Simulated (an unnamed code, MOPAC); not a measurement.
System: C4H10N, charge 0, multiplicity 2. SMILES: CC(C)C[NH]

Atoms: C1, C2, C3, C4, N5, H6, H7, H8, H9, H10, H11, H12, H13, H14, H15. Bonds: C1-C2, C1-H6, C1-H7, C1-H8, C2-C3, C2-C4, C2-H9, C3-H10, C3-H11, C3-H12, C4-N5, C4-H13, C4-H14, N5-H15.

Bond lengths (Å) and angles (degrees) optimised at PM7 with MOPAC; MNDO with MOPAC; HF/STO-3G with the unnamed code; PBE/6-31G* with the unnamed code; B3LYP/LANL2DZ with the unnamed code; MP2/6-31G* with the unnamed code, each started from the B3LYP-D3(BJ)/def2-TZVP structure (unnamed code) of the last column. A row stands for all coordinates that are equal there; 11 of 37 kinds are shown. 6-31G* holds six Cartesian d functions. No wavenumbers were computed at MNDO, HF/STO-3G, PBE/6-31G*, B3LYP/LANL2DZ, MP2/6-31G*, so these may be saddle points.

| coordinate | PM7 | MNDO | HF/STO-3G | PBE/6-31G* | B3LYP/LANL2DZ | MP2/6-31G* | B3LYP-D3(BJ)/def2-TZVP |
|---|---|---|---|---|---|---|---|
| C1-C2 | 1.531 | 1.543 | 1.545 | 1.535 | 1.544 | 1.526 | 1.527 |
| C1-H6 | 1.098 | 1.108 | 1.085 | 1.103 | 1.096 | 1.092 | 1.090 |
| C1-H7 | 1.095 | 1.109 | 1.086 | 1.106 | 1.100 | 1.096 | 1.094 |
| C1-H8 | 1.095 | 1.110 | 1.086 | 1.104 | 1.098 | 1.094 | 1.092 |
| C2-C4 | 1.553 | 1.556 | 1.550 | 1.538 | 1.543 | 1.525 | 1.529 |
| C2-H9 | 1.119 | 1.120 | 1.090 | 1.108 | 1.100 | 1.098 | 1.095 |
| C3-H10 | 1.095 | 1.109 | 1.086 | 1.105 | 1.099 | 1.095 | 1.093 |
| C3-H11 | 1.097 | 1.109 | 1.086 | 1.104 | 1.098 | 1.094 | 1.091 |
| C1-C2-C3 | 110.5 | 111.8 | 111.2 | 111.9 | 111.6 | 111.5 | 111.6 |
| C1-C2-C4 | 110.2 | 113.2 | 110.9 | 110.6 | 110.7 | 110.6 | 110.8 |
| C3-C2-C4 | 109.5 | 111.0 | 110.5 | 110.8 | 110.5 | 110.5 | 110.6 |

Mean signed difference of all 14 bond lengths from B3LYP-D3(BJ)/def2-TZVP: PM7 0.005 Å, MNDO 0.015 Å, HF/STO-3G 0.006 Å, PBE/6-31G* 0.012 Å, B3LYP/LANL2DZ 0.011 Å, MP2/6-31G* 0.002 Å.
